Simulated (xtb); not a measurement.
Input file for xtb: GFN1-xTB on C5H8 (SMILES C1=CCCC1).

```
$ xtb mol.xyz --gfn 1 --sp --chrg 0 --uhf 0
13

C      0.87943687     1.02496466     0.13227635
C     -0.37620131     1.28581372    -0.21588279
C     -1.18796149     0.02826061    -0.39485442
C     -0.28315561    -1.06320658     0.22460433
C      1.13930316    -0.45521553     0.25046455
H      1.65088056     1.77010603     0.27811213
H     -0.77807164     2.27470299    -0.39540163
H     -1.37740008    -0.15492177    -1.45909605
H     -2.16678147     0.08115713     0.08749951
H     -0.32831899    -2.00638572    -0.31916237
H     -0.60794990    -1.26137427     1.24746344
H      1.74712074    -0.80402933    -0.59270688
H      1.68909914    -0.71987193     1.15668381
```

Output:

```
[...]
           -------------------------------------------------
          |                Calculation Setup                |
           -------------------------------------------------



           -------------------------------------------------
          |                 G F N 1 - x T B                 |
           -------------------------------------------------

        Reference                      10.1021/acs.jctc.7b00118
      * Hamiltonian:
        H0-scaling (s, p, d)           1.850000    2.250000    2.000000
        zeta-weighting                 0.000000
      * Dispersion:
        s8                             2.400000
        a1                             0.630000
        a2                             5.000000
        s9                             0.000000
      * Repulsion:
        kExp                           1.500000
        rExp                           1.000000
      * Coulomb:
        alpha                          2.000000
        third order                    atomic
        anisotropic                    false
      * Halogen bond correction:
        rad-scale                      1.300000
        damping                        0.440000


          ...................................................
          :                      SETUP                      :
          :.................................................:
          :  # basis functions                  36          :
          :  # atomic orbitals                  36          :
          :  # shells                           26          :
          :  # electrons                        28          :
          :  # halogen bonds                     0          :
          :  max. iterations                   250          :
          :  Hamiltonian                  GFN1-xTB          :
          :  restarted?                      false          :
          :  GBSA solvation                  false          :
          :  PC potential                    false          :
          :  electronic temp.          300.0000000     K    :
          :  accuracy                    1.0000000          :
          :  -> integral cutoff          0.2500000E+02      :
          :  -> integral neglect         0.1000000E-07      :
          :  -> SCF convergence          0.1000000E-05 Eh   :
          :  -> wf. convergence          0.2000000E-04 e    :
          :  Broyden damping             0.4000000          :
          :  net charge                          0          :
          :  unpaired electrons                  0          :
          ...................................................

 iter      E             dE          RMSdq      gap      omega  full diag
   1    -15.0714899 -0.150715E+02  0.854E+00    5.16       0.0  T
   2    -15.0940161 -0.225263E-01  0.517E+00    5.08       1.0  T
   3    -15.0942730 -0.256912E-03  0.429E-01    5.00       1.0  T
   4    -15.0953184 -0.104536E-02  0.144E-02    5.04       1.9  T
   5    -15.0953201 -0.166898E-05  0.230E-03    5.04      12.0  T
   6    -15.0953201 -0.266381E-07  0.686E-04    5.04      40.4  T
   7    -15.0953201 -0.167424E-08  0.285E-05    5.04     974.3  T
   8    -15.0953201 -0.303935E-11  0.546E-06    5.04    5081.1  T

   *** convergence criteria satisfied after 8 iterations ***

         #    Occupation            Energy/Eh            Energy/eV
      -------------------------------------------------------------
         1        2.0000           -0.6643961             -18.0791
       ...           ...                  ...                  ...
         8        2.0000           -0.5180121             -14.0958
         9        2.0000           -0.4924644             -13.4006
        10        2.0000           -0.4852381             -13.2040
        11        2.0000           -0.4814409             -13.1007
        12        2.0000           -0.4810956             -13.0913
        13        2.0000           -0.4767517             -12.9731
        14        2.0000           -0.4176210             -11.3640 (HOMO)
        15                         -0.2324491              -6.3253 (LUMO)
        16                         -0.1147385              -3.1222
        17                         -0.1099948              -2.9931
        18                         -0.0991594              -2.6983
        19                         -0.0884249              -2.4062
       ...                                ...                  ...
        36                          0.6276215              17.0784
      -------------------------------------------------------------
                  HL-Gap            0.1851719 Eh            5.0388 eV
             Fermi-level           -0.3250351 Eh           -8.8447 eV

 SCC (total)                   0 d,  0 h,  0 min,  0.016 sec
 SCC setup                      ...        0 min,  0.000 sec (  2.028%)
 Dispersion                     ...        0 min,  0.000 sec (  0.790%)
 classical contributions        ...        0 min,  0.000 sec (  0.344%)
 integral evaluation            ...        0 min,  0.004 sec ( 23.454%)
 iterations                     ...        0 min,  0.004 sec ( 27.425%)
 molecular gradient             ...        0 min,  0.007 sec ( 41.832%)
 printout                       ...        0 min,  0.001 sec (  3.908%)

         :::::::::::::::::::::::::::::::::::::::::::::::::::::
         ::                     SUMMARY                     ::
         :::::::::::::::::::::::::::::::::::::::::::::::::::::
         :: total energy             -14.868667151836 Eh    ::
         :: gradient norm              0.010346375727 Eh/a0 ::
         :: HOMO-LUMO gap              5.038782691625 eV    ::
         ::.................................................::
         :: SCC energy               -15.095320102679 Eh    ::
         :: -> electrostatic           0.000422290766 Eh    ::
         :: repulsion energy           0.230964108810 Eh    ::
         :: dispersion energy         -0.004311157967 Eh    ::
         :: halogen bond corr.         0.000000000000 Eh    ::
         :: add. restraining           0.000000000000 Eh    ::
         :: total charge               0.000000000000 e     ::
         :::::::::::::::::::::::::::::::::::::::::::::::::::::

           -------------------------------------------------
          |                Property Printout                |
           -------------------------------------------------

    * Orbital Energies and Occupations

         #    Occupation            Energy/Eh            Energy/eV
      -------------------------------------------------------------
         1        2.0000           -0.6643961             -18.0791
         2        2.0000           -0.6342563             -17.2590
         3        2.0000           -0.6325484             -17.2125
         4        2.0000           -0.5972415             -16.2518
         5        2.0000           -0.5775104             -15.7149
         6        2.0000           -0.5657129             -15.3938
         7        2.0000           -0.5609970             -15.2655
         8        2.0000           -0.5180121             -14.0958
         9        2.0000           -0.4924644             -13.4006
        10        2.0000           -0.4852381             -13.2040
        11        2.0000           -0.4814409             -13.1007
        12        2.0000           -0.4810956             -13.0913
        13        2.0000           -0.4767517             -12.9731
        14        2.0000           -0.4176210             -11.3640 (HOMO)
        15                         -0.2324491              -6.3253 (LUMO)
        16                         -0.1147385              -3.1222
        17                         -0.1099948              -2.9931
        18                         -0.0991594              -2.6983
Note: The following floating-point exceptions are signalling: IEEE_DENORMAL
normal termination of xtb
        19                         -0.0884249              -2.4062
        20                         -0.0813041              -2.2124
        21                         -0.0759482              -2.0667
        22                         -0.0559564              -1.5227
        23                         -0.0352012              -0.9579
        24                          0.0430702               1.1720
        25                          0.0632875               1.7221
       ...                                ...                  ...
        36                          0.6276215              17.0784
      -------------------------------------------------------------
                  HL-Gap            0.1851719 Eh            5.0388 eV
             Fermi-level           -0.3250351 Eh           -8.8447 eV

  Mulliken/CM5 charges         n(s)   n(p)   n(d)
     1C    -0.04589 -0.10618   1.068  2.978  0.000
     2C    -0.04589 -0.10618   1.068  2.978  0.000
     3C    -0.04234 -0.14636   1.028  3.014  0.000
     4C    -0.04693 -0.15475   1.032  3.015  0.000
     5C    -0.04234 -0.14637   1.028  3.014  0.000
     6H     0.02926  0.08427   0.971  0.000  0.000
     7H     0.02925  0.08427   0.971  0.000  0.000
     8H     0.03011  0.08443   0.970  0.000  0.000
     9H     0.02728  0.08143   0.973  0.000  0.000
    10H     0.02461  0.07882   0.975  0.000  0.000
    11H     0.02549  0.08073   0.975  0.000  0.000
    12H     0.03011  0.08443   0.970  0.000  0.000
    13H     0.02728  0.08143   0.973  0.000  0.000

Wiberg/Mayer (AO) data.
largest (>0.10) Wiberg bond orders for each atom

 ---------------------------------------------------------------------------
     #   Z sym  total        # sym  WBO       # sym  WBO       # sym  WBO
 ---------------------------------------------------------------------------
     1   6 C    3.994 --     2 C    1.937     5 C    1.019     6 H    0.973
     2   6 C    3.994 --     1 C    1.937     3 C    1.019     7 H    0.973
     3   6 C    3.999 --     2 C    1.019     4 C    1.002     9 H    0.974
                             8 H    0.966
     4   6 C    3.998 --     3 C    1.002     5 C    1.002    10 H    0.983
                            11 H    0.983
     5   6 C    3.999 --     1 C    1.019     4 C    1.002    13 H    0.974
                            12 H    0.966
     6   1 H    1.001 --     1 C    0.973
     7   1 H    1.001 --     2 C    0.973
     8   1 H    1.008 --     3 C    0.966
     9   1 H    1.009 --     3 C    0.974
    10   1 H    1.007 --     4 C    0.983
    11   1 H    1.007 --     4 C    0.983
    12   1 H    1.008 --     5 C    0.966
    13   1 H    1.009 --     5 C    0.974
 ---------------------------------------------------------------------------

Topologies differ in total number of bonds
Writing topology from bond orders to xtbtopo.mol

 dipole moment from electron density (au)
     X       Y       Z
  -0.0142  -0.1154  -0.0354  total (Debye):    0.309


           -------------------------------------------------
          | TOTAL ENERGY              -14.868667151836 Eh   |
          | GRADIENT NORM               0.010346375727 Eh/α |
          | HOMO-LUMO GAP               5.038782691625 eV   |
           -------------------------------------------------

------------------------------------------------------------------------
------------------------------------------------------------------------
 total:
 SCF:
```

The run finished.

Cost: about 0.09 core-seconds (a rough figure).
